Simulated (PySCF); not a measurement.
Isomers of C3H8O. Gas-phase values, no solvent. One relaxed conformer stands for each flexible species; it need not be the lowest. Strings in code marks are SMILES.

The HOMO from two functionals at the same geometries (B3LYP-D3(BJ)/def2-TZVP), both in PySCF: PBE-D3(BJ)/def2-TZVP and B3LYP-D3(BJ)/def2-TZVP. B3LYP has the VWN-RPA correlation part, as in Gaussian. 

| species | PBE-D3(BJ)/def2-TZVP (eV) |
|---|---|
| `CCOC` (C–C–O–C torsion 73°) | -5.73 |
| `CCCO` (C–C–C–O torsion -178°, C–C–O–H torsion -59°) | -6.10 |
| `CC(C)O` (C–C–O–H torsion 178°) | -6.09 |

What does B3LYP-D3(BJ)/def2-TZVP give for each?


- `CCOC` (C–C–O–C torsion 73°): -7.09
- `CCCO` (C–C–C–O torsion -178°, C–C–O–H torsion -59°): -7.53
- `CC(C)O` (C–C–O–H torsion 178°): -7.53
Over these rows, drawn at random from the members with no instability flagged (it was tested for open shells, ions and some series alone), PBE minus B3LYP-D3(BJ): mean +1.41 eV, from +1.36 eV to +1.43 eV.
